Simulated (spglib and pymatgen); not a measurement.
Space group P6/mmm (No. 191); a = b = 9.1548 Å, c = 4.1819 Å, α = β = 90.00°, γ = 120.00°

| atom | site | symmetry | x | y | z |
|---|---|---|---|---|---|
| Ca | 2d | -6m2 | 0.3333 | 0.6667 | 0.5000 |
| Eu | 1a | 6/mmm | 0.0000 | 0.0000 | 0.0000 |
| Zn | 6k | m2m | 0.2928 | 0.2928 | 0.5000 |
| Zn | 3f | mmm | 0.0000 | 0.5000 | 0.0000 |
| Ni | 6l | mm2 | 0.1815 | 0.3630 | 0.0000 |

Q: How many optical modes are there at Γ, of which symmetry, and which show in IR and Raman spectra?

A: Point group 6/mmm, 18 atoms in the primitive cell, 54 modes. Γ = 2A1g + 2A2g + 2B1g + B2g + 2E1g + 5E2g + 5A2u + 3B1u + 3B2u + 8E1u + 3E2u. Acoustic: A2u + E1u. IR active: 4A2u + 7E1u. Raman active: 2A1g + 2E1g + 5E2g. Silent: 2A2g + 2B1g + B2g + 3B1u + 3B2u + 3E2u. (Labels as in phonopy's character tables, standard setting.)

Structure: Materials Project mp-1227643, relaxed with DFT. Worked out with spglib and pymatgen to 0.01 Å.
